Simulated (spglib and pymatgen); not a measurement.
**MgAlPO5 in P2₁/c**

```cif
data_Al4Mg4O20P4
_chemical_formula_sum 'Mg4 Al4 P4 O20'
_space_group_name_H-M_alt 'P21/c'
_space_group_IT_number 14
_space_group_name_Hall '-P 2ybc'
_cell_length_a 7.10162
_cell_length_b 10.29208
_cell_length_c 5.24910
_cell_angle_alpha 90.000
_cell_angle_beta 90.339
_cell_angle_gamma 90.000
loop_
_atom_site_label
_atom_site_type_symbol
_atom_site_symmetry_multiplicity
_atom_site_Wyckoff_symbol
_atom_site_fract_x
_atom_site_fract_y
_atom_site_fract_z
_atom_site_occupancy
Mg1 Mg 4 e 0.02050 0.14300 0.09210 1
Al1 Al 4 e 0.35950 0.32960 0.17560 1
P1 P 4 e 0.77930 0.40640 0.08710 1
O1 O 4 e 0.27100 0.28990 0.47220 1
O2 O 4 e 0.11650 0.96030 0.17970 1
O3 O 4 e 0.60410 0.33320 0.17120 1
O4 O 4 e 0.27750 0.48320 0.09090 1
O5 O 4 e 0.08970 0.68490 0.05970 1
```

Task: Decompose the zone-centre vibrations into irreducible representations and say which are IR or Raman active.

Result: Point group 2/m, 32 atoms in the primitive cell, 96 modes. Γ = 24Ag + 24Bg + 24Au + 24Bu. Acoustic: Au + 2Bu. IR active: 23Au + 22Bu. Raman active: 24Ag + 24Bg. Silent: none. (Labels as in phonopy's character tables, standard setting.)

Task: State what symmetry allows for the dielectric, piezoelectric and elastic tensors.

Result: 
```
Item                                                                                                        Result
------------------------  ----------------------------------------------------------------------------------------
Point group                                                                                                    2/m
Centre of inversion                                                                                            yes
Chiral (Sohncke) group                                                                                          no
Spontaneous polarisation                                                                                 forbidden
Dielectric tensor                                                       4 independent; non-zero ε11, ε22, ε33, ε13
Piezoelectric tensor                                                                                      all zero
Elastic tensor            13 independent; non-zero C11, C12, C13, C15, C22, C23, C25, C33, C35, C44, C46, C55, C66
```

(Cartesian frame: b along y, a along x; Voigt indices.)

Coordinates from mp-555548 of the Materials Project (computed, not measured). By spglib and pymatgen, symprec 0.01 Å.
